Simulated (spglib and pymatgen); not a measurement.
Simulated powder pattern, Cu Kα1, λ = 1.54056 Å (kinematic, ideal powder, no thermal factors, no anomalous dispersion; the 14 strongest lines at most, above 1 %, up to 2θ = 90°):

```json
[
 {"2θ (°)": "34.43", "I/Imax (%)": "100"},
 {"2θ (°)": "39.96", "I/Imax (%)": "76"},
 {"2θ (°)": "57.80", "I/Imax (%)": "49"},
 {"2θ (°)": "69.04", "I/Imax (%)": "40"},
 {"2θ (°)": "72.58", "I/Imax (%)": "16"},
 {"2θ (°)": "86.23", "I/Imax (%)": "7.9"}
]
```

Pick the candidate that matches the pattern.
A) NbC, Fm-3m (No. 225), a = b = c = 4.5081 Å, α = β = γ = 90.00°
B) NbSi2, P6₂22 (No. 180), a = b = 4.8062 Å, c = 6.5864 Å, α = β = 90.00°, γ = 120.00°
C) NbO2, P4₂/mnm (No. 136), a = b = 4.9773 Å, c = 2.9278 Å, α = β = γ = 90.00°
D) TaC, Fm-3m (No. 225), a = b = c = 4.4678 Å, α = β = γ = 90.00°

A, NbC, Fm-3m (No. 225), a = b = c = 4.5081 Å, α = β = γ = 90.00°

Other candidates: TaC, DFT-relaxed, Materials Project mp-1086; NbO2, DFT-relaxed, Materials Project mp-2533; NbSi2, DFT-relaxed, Materials Project mp-2478.

Coordinates from mp-910 of the Materials Project (computed, not measured). Worked out with spglib and pymatgen to 0.01 Å.
